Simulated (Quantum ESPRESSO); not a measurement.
# Band energies of Sr₂NCl

```xyz
4
Lattice="1.8989 1.0963 6.8671 -1.8989 1.0963 6.8671 0.0000 -2.1927 6.8671" Properties=species:S:1:pos:R:3 pbc="T T T"
N      0.0000     0.0000    10.3006
Cl     0.0000     0.0000     0.0000
Sr     0.0000     0.0000    15.8424
Sr     0.0000     0.0000     4.7587
```

LDA (pw.x of Quantum ESPRESSO, ONCV potentials, scalar-relativistic); path ΓLB1,BZΓX,QFP1Z,LP; energies in eV from the valence-band maximum.

```
k (1/Å)  point  band 12  band 13  band 14  band 15  band 16  band 17  band 18  band 19
-------  -----  -------  -------  -------  -------  -------  -------  -------  -------
0.00         Γ    -3.81    -3.81    -0.98    -0.21    -0.21     2.20     3.41     4.32
0.43              -4.54    -3.95    -0.76    -0.60    -0.15     3.12     3.53     4.42
0.97         L    -4.69    -4.14    -1.16    -0.08    -0.07     2.58     3.50     4.82
1.45              -4.87    -4.71    -0.51    -0.33    -0.08     3.75     3.88     4.33
1.57        B1    -4.89    -4.70    -0.48    -0.38    -0.07     3.56     3.59     4.76
1.57         B    -4.89    -4.70    -0.48    -0.38    -0.07     3.56     3.59     4.76
1.89              -4.77    -4.38    -0.65    -0.40    -0.07     2.83     3.19     4.86
2.41              -4.02    -3.83    -1.32    -0.33    -0.28     3.10     4.12     4.16
2.62         Z    -3.79    -3.79    -1.52    -0.33    -0.33     3.00     4.10     4.66
2.85              -3.80    -3.80    -1.27    -0.27    -0.27     2.72     3.45     4.52
3.08         Γ    -3.81    -3.81    -0.98    -0.21    -0.21     2.20     3.41     4.32
3.39              -4.22    -3.90    -0.84    -0.58    -0.18     3.11     3.61     3.98
3.80              -4.79    -4.35    -0.65    -0.42    -0.06     3.37     3.86     4.45
4.21         X    -4.93    -4.71    -0.44    -0.41    -0.07     3.55     3.75     4.57
4.21         Q    -4.93    -4.71    -0.44    -0.41    -0.07     3.55     3.75     4.57
4.73         F    -4.75    -4.17    -0.80    -0.01     0.00     1.64     4.12     5.36
4.73        P1    -4.74    -4.16    -0.88    -0.03    -0.02     1.78     4.10     5.27
5.04              -4.86    -4.06    -0.74    -0.31    -0.06     2.09     3.80     5.00
5.54              -3.85    -3.80    -1.47    -0.33    -0.32     3.03     4.13     4.44
5.64         Z    -3.79    -3.79    -1.52    -0.33    -0.33     3.00     4.10     4.66
5.64         L    -4.69    -4.14    -1.16    -0.08    -0.07     2.58     3.50     4.82
5.95         P    -4.74    -4.16    -0.88    -0.03    -0.02     1.78     4.10     5.27
```

The LDA gap is direct, 1.64 eV at F. Another valence extremum on the path lies within 0.02 eV, too close to call.

Geometry relaxed with LDA.
